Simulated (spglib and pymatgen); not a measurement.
Dy4(Al8Pt3)3 structure problem

Input:

```
CELL_PARAMETERS angstrom
      7.48088     0.00000     0.00000
      3.72716     6.48807     0.00000
      1.24306     2.14757    12.85236
ATOMIC_POSITIONS crystal
  Dy 0.83190 0.56220 0.80800
  Dy 0.16810 0.43780 0.19200
  Dy 0.50130 0.23240 0.80790
  Dy 0.49870 0.76760 0.19210
  Al 0.16630 0.51830 0.94520
  Al 0.83370 0.48170 0.05480
  Al 0.16740 0.97930 0.56110
  Al 0.83260 0.02070 0.43890
  Al 0.83330 0.64680 0.55890
  Al 0.16670 0.35320 0.44110
  Al 0.83450 0.38230 0.32990
  Al 0.16550 0.61770 0.67010
  Al 0.49330 0.94400 0.67030
  Al 0.50670 0.05600 0.32970
  Al 0.84030 0.26970 0.66890
  Al 0.15970 0.73030 0.33110
  Al 0.50000 0.85190 0.94510
  Al 0.50000 0.14810 0.05490
  Al 0.83290 0.18210 0.95440
  Al 0.16710 0.81790 0.04560
  Al 0.50050 0.68600 0.44110
  Al 0.49950 0.31400 0.55890
  Al 0.83610 0.89850 0.18340
  Al 0.16390 0.10150 0.81660
  Al 0.36880 0.69270 0.81530
  Al 0.63120 0.30730 0.18470
  Al 0.95880 0.89690 0.81620
  Al 0.04120 0.10310 0.18380
  Pt 0.50790 0.61250 0.63860
  Pt 0.49210 0.38750 0.36140
  Pt 0.82840 0.82840 0.99990
  Pt 0.17160 0.17160 0.00010
  Pt 0.83330 0.70470 0.36140
  Pt 0.16670 0.29530 0.63860
  Pt 0.82540 0.95420 0.63730
  Pt 0.17460 0.04580 0.36270
  Pt 0.50000 0.50000 0.00000
```

Q: What is the symmetry of this crystal? Give space group, standard cell and sites.

A: Triclinic, point group -1, Pearson symbol aP37; the primitive cell holds 37 atoms. Sites, in one of the equivalent choices of origin:

Space group P-1 (No. 2); a = 7.481 Å, b = 7.482 Å, c = 13.090 Å, α = 79.07°, β = 84.55°, γ = 60.12°

```json
[
 {"atom": "Dy", "site": "2i", "symmetry": "1", "x": "0.1681", "y": "0.4378", "z": "0.1920"},
 {"atom": "Dy", "site": "2i", "symmetry": "1", "x": "0.4987", "y": "0.7676", "z": "0.1921"},
 {"atom": "Al", "site": "2i", "symmetry": "1", "x": "0.8337", "y": "0.4817", "z": "0.0548"},
 {"atom": "Al", "site": "2i", "symmetry": "1", "x": "0.8326", "y": "0.0207", "z": "0.4389"},
 {"atom": "Al", "site": "2i", "symmetry": "1", "x": "0.1667", "y": "0.3532", "z": "0.4411"},
 {"atom": "Al", "site": "2i", "symmetry": "1", "x": "0.1655", "y": "0.6177", "z": "0.6701"},
 {"atom": "Al", "site": "2i", "symmetry": "1", "x": "0.5067", "y": "0.0560", "z": "0.3297"},
 {"atom": "Al", "site": "2i", "symmetry": "1", "x": "0.1597", "y": "0.7303", "z": "0.3311"},
 {"atom": "Al", "site": "2i", "symmetry": "1", "x": "0.5000", "y": "0.1481", "z": "0.0549"},
 {"atom": "Al", "site": "2i", "symmetry": "1", "x": "0.1671", "y": "0.8179", "z": "0.0456"},
 {"atom": "Al", "site": "2i", "symmetry": "1", "x": "0.4995", "y": "0.3140", "z": "0.5589"},
 {"atom": "Al", "site": "2i", "symmetry": "1", "x": "0.1639", "y": "0.1015", "z": "0.8166"},
 {"atom": "Al", "site": "2i", "symmetry": "1", "x": "0.6312", "y": "0.3073", "z": "0.1847"},
 {"atom": "Al", "site": "2i", "symmetry": "1", "x": "0.0412", "y": "0.1031", "z": "0.1838"},
 {"atom": "Pt", "site": "2i", "symmetry": "1", "x": "0.4921", "y": "0.3875", "z": "0.3614"},
 {"atom": "Pt", "site": "2i", "symmetry": "1", "x": "0.1716", "y": "0.1716", "z": "0.0001"},
 {"atom": "Pt", "site": "2i", "symmetry": "1", "x": "0.1667", "y": "0.2953", "z": "0.6386"},
 {"atom": "Pt", "site": "2i", "symmetry": "1", "x": "0.1746", "y": "0.0458", "z": "0.3627"},
 {"atom": "Pt", "site": "1e", "symmetry": "-1", "x": "0.5000", "y": "0.5000", "z": "0.0000"}
]
```

The structure is the DFT-relaxed one (GGA, GGA+U or r2SCAN) of Materials Project entry mp-1212875. Worked out with spglib and pymatgen to 0.01 Å.
